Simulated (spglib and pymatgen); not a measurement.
## YbIn4Pd in Cmcm

Space group Cmcm (No. 63); a = 4.490 Å, b = 16.862 Å, c = 7.637 Å, α = 90.00°, β = 90.00°, γ = 90.00°

```csv
atom,site,symmetry,x,y,z
Yb,4c,m2m,0.0000,0.1282,0.2500
In,8f,m..,0.0000,0.3179,0.0485
In,4c,m2m,0.0000,0.0653,0.7500
In,4b,2/m..,0.0000,0.5000,0.0000
Pd,4c,m2m,0.0000,0.2275,0.7500
```

Question: How many optical modes are there at Γ, of which symmetry, and which show in IR and Raman spectra?

Answer: Point group mmm, 12 atoms in the primitive cell, 36 modes. Γ = 5Ag + 4B1g + B2g + 5B3g + 2Au + 7B1u + 7B2u + 5B3u. Acoustic: B1u + B2u + B3u. IR active: 6B1u + 6B2u + 4B3u. Raman active: 5Ag + 4B1g + B2g + 5B3g. Silent: 2Au. (Labels as in phonopy's character tables, standard setting.)

Structure: Materials Project mp-567404, relaxed with DFT. (spglib and pymatgen; tolerance 0.01 Å.)
